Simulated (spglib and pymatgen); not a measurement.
Space group Fm-3m (No. 225); a = b = c = 10.5801 Å, α = β = γ = 90.00°

```json
[
 {"atom": "Hf", "site": "8c", "symmetry": "-43m", "x": "0.2500", "y": "0.2500", "z": "0.2500"},
 {"atom": "Ni", "site": "4a", "symmetry": "m-3m", "x": "0.0000", "y": "0.0000", "z": "0.0000"},
 {"atom": "Ni", "site": "32f", "symmetry": ".3m", "x": "0.3860", "y": "0.3860", "z": "0.3860"},
 {"atom": "Ni", "site": "48h", "symmetry": "m.m2", "x": "0.0000", "y": "0.1697", "z": "0.1697"},
 {"atom": "B", "site": "24e", "symmetry": "4m.m", "x": "0.0000", "y": "0.0000", "z": "0.2675"}
]
```

Q: List the spots of the zero-order Laue zone for the beam along [101].

A: one of each Friedel pair, out to 0.57 1/Å (kinematic intensities, thin crystal, no double diffraction; above 0.5 % of the strongest):

| hkl | g (1/Å) | d (Å) | I (%) |
|---|---|---|---|
| 020 | 0.189 | 5.290 | 1.9 |
| 2 0 -2 | 0.267 | 3.741 | 1.2 |
| 2 2 -2 | 0.327 | 3.054 | 2.7 |
| 2 -2 -2 | 0.327 | 3.054 | 2.7 |
| 2 4 -2 | 0.463 | 2.160 | 23 |
| 2 -4 -2 | 0.463 | 2.160 | 23 |
| 3 3 -3 | 0.491 | 2.036 | 100 |
| 3 -3 -3 | 0.491 | 2.036 | 100 |
| 1 5 -1 | 0.491 | 2.036 | 27 |
| 1 -5 -1 | 0.491 | 2.036 | 27 |
| 4 0 -4 | 0.535 | 1.870 | 51 |
| 4 2 -4 | 0.567 | 1.763 | 0.6 |
| 4 -2 -4 | 0.567 | 1.763 | 0.6 |
| 060 | 0.567 | 1.763 | 15 |

Coordinates from mp-1194313 of the Materials Project (computed, not measured). Analysis: spglib and pymatgen, 0.01 Å.
